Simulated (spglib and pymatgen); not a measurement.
Space group Pbam (No. 55); a = 5.8381 Å, b = 11.3132 Å, c = 3.3408 Å, α = β = γ = 90.00°

| atom | site | symmetry | x | y | z |
|---|---|---|---|---|---|
| Lu | 4h | ..m | 0.1270 | 0.3500 | 0.5000 |
| Ni | 4h | ..m | 0.1334 | 0.0883 | 0.5000 |
| B | 4g | ..m | 0.3635 | 0.0328 | 0.0000 |
| B | 4g | ..m | 0.4785 | 0.3081 | 0.0000 |
| B | 4g | ..m | 0.2858 | 0.1854 | 0.0000 |
| B | 4g | ..m | 0.3858 | 0.4525 | 0.0000 |

**Question.** Generate every atomic position in the conventional cell.

**Answer.** 24 atoms, in fractional coordinates:

```tsv
atom	x	y	z
Lu	0.1270	0.3500	0.5000
Lu	0.3730	0.8500	0.5000
Lu	0.6270	0.1500	0.5000
Lu	0.8730	0.6500	0.5000
Ni	0.1334	0.0883	0.5000
Ni	0.3666	0.5883	0.5000
Ni	0.6334	0.4117	0.5000
Ni	0.8666	0.9117	0.5000
B	0.1365	0.5328	0.0000
B	0.3635	0.0328	0.0000
B	0.6365	0.9672	0.0000
B	0.8635	0.4672	0.0000
B	0.0215	0.8081	0.0000
B	0.4785	0.3081	0.0000
B	0.5215	0.6919	0.0000
B	0.9785	0.1919	0.0000
B	0.2142	0.6854	0.0000
B	0.2858	0.1854	0.0000
B	0.7142	0.8146	0.0000
B	0.7858	0.3146	0.0000
B	0.1142	0.9525	0.0000
B	0.3858	0.4525	0.0000
B	0.6142	0.5475	0.0000
B	0.8858	0.0475	0.0000
```

The structure is the DFT-relaxed one (GGA, GGA+U or r2SCAN) of Materials Project entry mp-865491. (spglib and pymatgen; tolerance 0.01 Å.)
